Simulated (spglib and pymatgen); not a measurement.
Space group Fm-3m (No. 225); a = b = c = 9.3333 Å, α = β = γ = 90.00°

| atom | site | symmetry | x | y | z |
|---|---|---|---|---|---|
| Rb | 8c | -43m | 0.2500 | 0.2500 | 0.2500 |
| Rb | 4b | m-3m | 0.5000 | 0.5000 | 0.5000 |
| Ir | 4a | m-3m | 0.0000 | 0.0000 | 0.0000 |
| F | 24e | 4m.m | 0.0000 | 0.0000 | 0.2183 |

### Question
Describe the stacking of atomic layers parallel to (111) and the surface mesh of an ideal cut.

### Answer
Surface mesh 6.600 Å × 6.600 Å, angle 120.0°, area 37.72 Å². The stacking repeats (up to a lateral shift) every 5.389 Å. Layers (atoms within 0.1 Å grouped), per mesh:

```tsv
layer	height (Å)	atoms	formal charge	gap to next (Å)
1	0.00	Rb	+1	1.35
2	1.35	Rb	+1	0.17
3	1.52	F3	-3	1.18
4	2.69	Ir	+3	1.18
5	3.87	F3	-3	0.17
6	4.04	Rb	+1	1.35
```

With formal charges Rb +1, Ir +3, F -1: every repeat unit of whole layers carries a dipole, Tasker type III (polar); the ideal cut needs charge compensation.

Structure: Materials Project mp-1113831, relaxed with DFT. Analysis: spglib and pymatgen, 0.01 Å.
